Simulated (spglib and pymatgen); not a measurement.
# Sm12(MnC3)5 structure problem

An unreduced description of a crystal follows.

```
CELL_PARAMETERS angstrom
     -8.40461     0.79883    -6.49421
     -8.25785     6.00776    -6.04341
      1.60508     6.07788   -10.06435
ATOMIC_POSITIONS crystal
  C  0.80380 0.80726 0.76261
  C  0.78520 0.78546 0.28441
  C  0.00110 0.41266 0.15721
  C  0.46070 0.43446 0.63541
  C  0.78520 0.31186 0.75801
  C  0.76660 0.32586 0.24401
  C  0.58330 0.10996 0.95991
  C  0.56930 0.12856 0.44131
  C  0.08790 0.09136 0.47851
  C  0.98710 0.90806 0.16181
  C  0.48250 0.89406 0.67581
  C  0.33490 0.56026 0.50961
  C  0.23550 0.10996 0.95991
  C  0.78520 0.65966 0.41021
  C  0.10970 0.10996 0.95991
  Mn 0.61853 0.94329 0.62658
  Mn 0.78520 0.95696 0.11291
  Mn 0.93820 0.10996 0.95991
  Mn 0.63220 0.26296 0.80691
  Mn 0.95186 0.27662 0.29325
  Sm 0.32820 0.29636 0.77351
  Sm 0.59880 0.56696 0.50291
  Sm 0.51460 0.92356 0.14631
  Sm 0.49190 0.40326 0.16661
  Sm 0.28520 0.18476 0.38511
  Sm 0.24220 0.83936 0.23051
  Sm 0.71040 0.60996 0.95991
  Sm 0.28520 0.81666 0.75321
  Sm 0.07850 0.60996 0.95991
  Sm 0.86000 0.03516 0.53471
  Sm 0.05580 0.65296 0.41691
  Sm 0.97160 0.38056 0.68931
```

Determine the space group and list the independent atoms.

Hexagonal, point group -6m2, Pearson symbol hP32; the primitive cell holds 32 atoms. Sites, in one of the equivalent choices of origin:

Space group P-62m (No. 189); a = b = 10.651 Å, c = 5.230 Å, α = β = 90.00°, γ = 120.00°

| atom | site | symmetry | x | y | z |
|---|---|---|---|---|---|
| Sm | 3g | m2m | 0.7933 | 0.7933 | 0.5000 |
| Sm | 6j | m.. | 0.1864 | 0.4570 | 0.0000 |
| Sm | 3g | m2m | 0.4252 | 0.4252 | 0.5000 |
| Mn | 3f | m2m | 0.1530 | 0.1530 | 0.0000 |
| Mn | 2d | -6.. | 0.3333 | 0.6667 | 0.5000 |
| C | 3f | m2m | 0.3245 | 0.3245 | 0.0000 |
| C | 3f | m2m | 0.0000 | 0.2019 | 0.0000 |
| C | 3f | m2m | 0.0000 | 0.5497 | 0.0000 |
| C | 6k | m.. | 0.1973 | 0.4814 | 0.5000 |

Structure: Materials Project mp-1208799, relaxed with DFT. By spglib and pymatgen, symprec 0.01 Å.
